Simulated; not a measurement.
An input for the program (GaN (honeycomb bilayer)):

```yaml
crystal:
  lattice:
    - [3.2040127423, 0.0, 0.0]
    - [-1.6020063712, 2.7747564289, 0.0]
    - [0.0, 0.0, 31.1]
  atoms:
    - { symbol: Ga, position: [0.3333333333, 0.6666666667, 0.4367666773] }
    - { symbol: "N", position: [0.6666666667, 0.3333333333, 0.4364445185] }
    - { symbol: Ga, position: [0.3333333333, 0.6666666667, 0.5632333227] }
    - { symbol: "N", position: [0.6666666667, 0.3333333333, 0.5635554815] }
  periodic: [true, true, false]
kpoints:
  mp_grid: { grid: [9, 9, 1] }
hamiltonian:
  xc: pbe
  pseudopotentials: { kind: paw, paw: { folder: soft_1 } }
scf:
  occupations: { method: fixed }
gw:
  n_empty_bands: 158
  ecut_chi: 100
  qp_bands: [v1, c1]
  qp_kpoints: []
  bse:
    transition_bands: [v5, c2]
    qp_source: scissors
    spin: both
    broadening: 0.05
    e_max: 7
    de: 0.05
    n_excitons: 12
    scissors: 1.559
```

```sh
dft run input.yaml --threads 4 --pin off --max-ram 17510MiB --backend cpu --events-out ev --progress --plain --runs-dir out
```

Question: Estimate wall time and host memory on 4 threads of Arm Neoverse N1, shared host.

It took 2.8 min; on shared hardware allow 85 s to 5.7 min. Peak host memory was 1.3 GiB. The sizes that set the cost: 5455 plane waves a state, 12 irreducible k points, 176 bands summed, 657 plane waves in the screening, 810 rows in the electron-hole matrix and 10 SCF cycles.

The kernel grows as the square of the matrix size, and full diagonalisation as its cube.

[Paths, hosts, dates, memory and timing lines, banners, echoed tables and standing remarks are left out of the program output.]

[Logs are printed without paths, hosts, clocks, repeated set-up lines and the standing remarks that a program may print on its own settings, such as how far it seeks lower states.]

[Runs of the session that timed out or met a known fault of the program may be left out.]

[Cells called generated may have been cut or substituted from an entry of the Crystallography Open Database or the Materials Project.]

[Hosts, paths, dates, database ids (printed as entryN), source tags and the programs' standing remarks are cut or masked in the printed files.]
